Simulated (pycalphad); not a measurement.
Source of the numbers: pycalphad with the COST 507 light-alloy database (1999); pressure 1 atm. The data set is of 1999 and partly superseded. Phase fractions are per mole of atoms.

Q: Give the equilibrium state of Al-51.4Cu (at.%) at 417 °C.

A: 
```
T = 690.00 K, P = 101325 Pa, N = 1 mol of atoms
G = -45588 J/mol, H = -10031 J/mol, S = 51.53 J/(mol K)  (SER reference)
chemical potentials (J/mol): Al -31950, Cu -58483
phase             fraction      x(Al)      x(Cu)
ALCU_ETA            0.7694     0.4968     0.5032
ALCU_ZETA           0.2306     0.4500     0.5500
```

Q: Give the equilibrium state of Al-51.4Cu (at.%) at 657 °C.

A: 
```
T = 930.00 K, P = 101325 Pa, N = 1 mol of atoms
G = -59256 J/mol, H = 1750 J/mol, S = 65.60 J/(mol K)  (SER reference)
chemical potentials (J/mol): Al -44016, Cu -73665
phase             fraction      x(Al)      x(Cu)
ALCU_EPSILON        0.8282     0.4555     0.5445
LIQUID              0.1718     0.6333     0.3667
```

Database names, with the compositions (at.%) that they take in these runs: ALCU_EPSILON: Cu 54-57 Al 43-46; ALCU_ETA: Cu 50 Al 49; ALCU_ZETA: Cu 55 Al 45.
